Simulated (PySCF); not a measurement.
Gas-phase reaction: MoOF4 + NO2 ⇌ MoO3 + N + 4 F

Energies from PySCF (xtb for GFN2), thermal terms from the rigid-rotor harmonic-oscillator model, ideal gas at 1 bar. S°(298 K) at PBE0/def2-TZVP differs from the NASA 1993 table for MoO3 (+7 J/mol/K); whether the harmonic model or the table's entry is off was not settled. † marks an energy on the PBE0/def2-TZVP geometry and frequencies; other levels use their own. MP2 and CCSD(T) freeze the core. Open shells (unrestricted): NO2 (multiplicity 2), N (multiplicity 4), F (multiplicity 2, electronic degeneracy 6); the rest are closed-shell singlets. GFN2 has no spin-polarisation term. Spin-orbit splitting is ignored; it lowers the true energy and changes the entropy of F. B3LYP is the form with VWN-RPA correlation. Mo: scalar-relativistic def2 core potential, no spin-orbit coupling. MP2 isn't extrapolated to the basis-set limit; its ΔH°(298 K) is 1652.3 kJ in def2-SVP and 1713.1 kJ in def2-TZVPP. CCSD(T) isn't extrapolated to the basis-set limit; its ΔH°(298 K) is 1589.1 kJ in def2-SVP and 1649.8 kJ in def2-TZVPP. The harmonic model lacks anharmonicity and excited electronic states, which grow with temperature; levels with a mode under 35 cm⁻¹ are left out. Strong static correlation: MoO3. Soft modes under 120 cm⁻¹ make the harmonic entropy rough for MoOF4. Warning, large T1 diagnostic: MoO3, MoOF4 (CCSD(T)/def2-TZVPP†).

```csv
level,"ΔE electronic, kJ","ΔH°(298 K), kJ","ΔS°(298 K), J/K","ΔG°(1000 K), kJ"
B3LYP/def2-TZVP†,1774,1754,504,1242
BLYP/def2-TZVP†,1865,1844,504,1332
CCSD(T)/def2-TZVPP†,1670,1650,504,1138
GFN2-xTB,2385,2365,508,1849
M06-2X/def2-TZVP†,1740,1719,504,1207
MP2/def2-SVP†,1673,1652,504,1140
MP2/def2-TZVPP†,1734,1713,504,1201
PBE/def2-SVP,2036,2016,501,1507
PBE/def2-TZVP†,1944,1923,504,1411
r2SCAN/def2-TZVP†,1831,1810,504,1298
ωB97X-V/def2-TZVP†,1806,1785,504,1273
```
ΔH° is lowest at CCSD(T)/def2-TZVPP† and highest at GFN2-xTB. No reference value is set beside these.
